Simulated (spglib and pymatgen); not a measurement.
```cif
data_S4Ti2
_chemical_formula_sum 'Ti2 S4'
_space_group_name_H-M_alt 'C2/m'
_space_group_IT_number 12
_space_group_name_Hall '-C 2y'
_cell_length_a 5.93573
_cell_length_b 3.42699
_cell_length_c 11.24587
_cell_angle_alpha 90.000
_cell_angle_beta 95.539
_cell_angle_gamma 90.000
loop_
_atom_site_label
_atom_site_type_symbol
_atom_site_symmetry_multiplicity
_atom_site_Wyckoff_symbol
_atom_site_fract_x
_atom_site_fract_y
_atom_site_fract_z
_atom_site_occupancy
Ti1 Ti 2 a 0.00000 0.00000 0.00000 1
S1 S 4 i 0.18953 0.50000 0.12525 1
```

Question: How many optical modes are there at Γ, of which symmetry, and which show in IR and Raman spectra?

Answer: Point group 2/m, 3 atoms in the primitive cell, 9 modes. Γ = 2Ag + Bg + 2Au + 4Bu. Acoustic: Au + 2Bu. IR active: Au + 2Bu. Raman active: 2Ag + Bg. Silent: none. (Labels as in phonopy's character tables, standard setting.)

The structure is the DFT-relaxed one (GGA, GGA+U or r2SCAN) of Materials Project entry mp-1062030. Analysis: spglib and pymatgen, 0.01 Å.
